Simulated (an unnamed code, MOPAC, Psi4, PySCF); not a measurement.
Process, species as SMILES: CCC(=O)O + 3 C (CH4) → C=O (CH2O) [formaldehyde] + 2 CC (C2H6) + CO (CH4O)

Wanted: bond separation energy (enthalpy at 298 K), in kcal/mol. Set-up: dispersion terms only where a functional's name holds one; 6-31G* and kin with 6d, 5d where marked; frozen cores in correlated levels; 6-311+G** with 5d; spin-orbit terms left out; non-relativistic. CBS marks a two-point X^-3 extrapolation of the correlation energy; Hartree-Fock from the larger set. [CCSD(T)-MP2]/basis is that difference in the basis named. Ab initio and DFT rows: single points at B3LYP-D3(BJ) geometries (unnamed code), with unscaled harmonic terms from B3LYP/6-31G* (unnamed code) at its own minima. Semi-empirical rows: MOPAC heats of formation at their own minima for 298 K.

Measured values: Active Thermochemical Tables 1.112 (ions: stationary electron), as tabulated in the package chemicals; CRC Handbook, as tabulated in the package chemicals; they hold spin-orbit and core effects, anharmonicity and other conformers. 

Value to compare with, the measured value: 48.3 kcal/mol.

```json
[
 {"level": "MNDO", "program": "MOPAC", "bond separation energy (enthalpy at 298 K) (kcal/mol)": "11.8", "error": "-36.5"},
 {"level": "HF/6-311+G**", "program": "unnamed code", "bond separation energy (enthalpy at 298 K) (kcal/mol)": "43.4", "error": "-4.9"},
 {"level": "BP86/6-31G* (5d)", "program": "PySCF", "bond separation energy (enthalpy at 298 K) (kcal/mol)": "50.2", "error": "1.9"},
 {"level": "B3LYP/6-311+G**", "program": "unnamed code", "bond separation energy (enthalpy at 298 K) (kcal/mol)": "45.5", "error": "-2.8"},
 {"level": "wB97X-D/6-311+G**", "program": "Psi4", "bond separation energy (enthalpy at 298 K) (kcal/mol)": "46.8", "error": "-1.5"},
 {"level": "MP2/6-31G*", "program": "unnamed code", "bond separation energy (enthalpy at 298 K) (kcal/mol)": "50.8", "error": "2.5"},
 {"level": "B3LYP/def2-TZVPD", "program": "unnamed code", "bond separation energy (enthalpy at 298 K) (kcal/mol)": "45.2", "error": "-3.1"},
 {"level": "PBE0/def2-TZVPD", "program": "unnamed code", "bond separation energy (enthalpy at 298 K) (kcal/mol)": "47.2", "error": "-1.1"},
 {"level": "M06-2X/def2-TZVPD", "program": "PySCF", "bond separation energy (enthalpy at 298 K) (kcal/mol)": "46.4", "error": "-1.9"},
 {"level": "RI-MP2/CBS(cc-pVTZ,cc-pVQZ)+[CCSD(T)-MP2]/cc-pVTZ", "program": "unnamed code", "bond separation energy (enthalpy at 298 K) (kcal/mol)": "46.4", "error": "-1.9"}
]
```

Among the 6 habitual levels, MNDO lies farthest from the measured value (-36.5 kcal/mol); 2 of 6 lie above it, and their mean absolute error is 8.3 kcal/mol, the median 2.6. One case shows no general order.

The levels are drawn from those run, B3LYP/6-31G* more often than the rest, none by its result; left out are runs that failed, that the program found above a lower state of the same kind, or whose <S^2> lies over 0.5 above the pure value.
